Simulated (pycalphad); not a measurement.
**Effect of Ni content in Cu-Ni**

All values are pycalphad results on the COST 507 light-alloy database (1999) (1 atm), not direct measurements. The data set is of 1999 and partly superseded. Amounts are mole fractions of atoms.

| alloy | liquidus (°C) | first solid | solidus (°C) | phases at 477 °C |
|---|---|---|---|---|
| Cu-0.11Ni (at.%) | 1085 | fcc | 1085 | fcc 1.00 |
| Cu-0.22Ni (at.%) | 1086 | fcc | 1085 | fcc 1.00 |
| Cu-0.45Ni (at.%) | 1087 | fcc | 1086 | fcc 1.00 |
| Cu-0.67Ni (at.%) | 1089 | fcc | 1087 | fcc 1.00 |
| Cu-0.9Ni (at.%) | 1090 | fcc | 1088 | fcc 1.00 |
